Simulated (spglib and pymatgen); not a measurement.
## Rb2PdSe16 in P-4b2

```cif
data_Pd2Rb4Se32
_chemical_formula_sum 'Rb4 Pd2 Se32'
_space_group_name_H-M_alt 'P-4b2'
_space_group_IT_number 117
_space_group_name_Hall 'P -4 -2ab'
_cell_length_a 12.82365
_cell_length_b 12.82365
_cell_length_c 7.03901
_cell_angle_alpha 90.000
_cell_angle_beta 90.000
_cell_angle_gamma 90.000
loop_
_atom_site_label
_atom_site_type_symbol
_atom_site_symmetry_multiplicity
_atom_site_Wyckoff_symbol
_atom_site_fract_x
_atom_site_fract_y
_atom_site_fract_z
_atom_site_occupancy
Rb1 Rb 2 c 0.00000 0.50000 0.00000 1
Rb2 Rb 2 b 0.50000 0.50000 0.50000 1
Pd1 Pd 2 a 0.00000 0.00000 0.00000 1
Se1 Se 8 i 0.07753 0.30926 0.41313 1
Se2 Se 8 i 0.46551 0.31259 0.03329 1
Se3 Se 8 i 0.28980 0.29581 0.12799 1
Se4 Se 8 i 0.30882 0.07992 0.41076 1
```

Do the factor-group analysis of the Γ-point phonons.

Point group -42m, 38 atoms in the primitive cell, 114 modes. Γ = 12A1 + 13A2 + 14B1 + 15B2 + 30E. Acoustic: B2 + E. IR active: 14B2 + 29E. Raman active: 12A1 + 14B1 + 14B2 + 29E. Silent: 13A2. (Labels as in phonopy's character tables, standard setting.)

Which tensor components does the point group allow?


```
Property                                                                               Result
------------------------  -------------------------------------------------------------------
Point group                                                                              -42m
Centre of inversion                                                                        no
Chiral (Sohncke) group                                                                     no
Spontaneous polarisation                                                            forbidden
Dielectric tensor                                       2 independent; non-zero ε11, ε22, ε33
Piezoelectric tensor                               2 independent; non-zero d15, d24, d31, d32
Elastic tensor            6 independent; non-zero C11, C12, C13, C22, C23, C33, C44, C55, C66
```

(Cartesian frame: a along x, b in the xy plane; Voigt indices.)

Coordinates from mp-31292 of the Materials Project (computed, not measured). (spglib and pymatgen; tolerance 0.01 Å.)
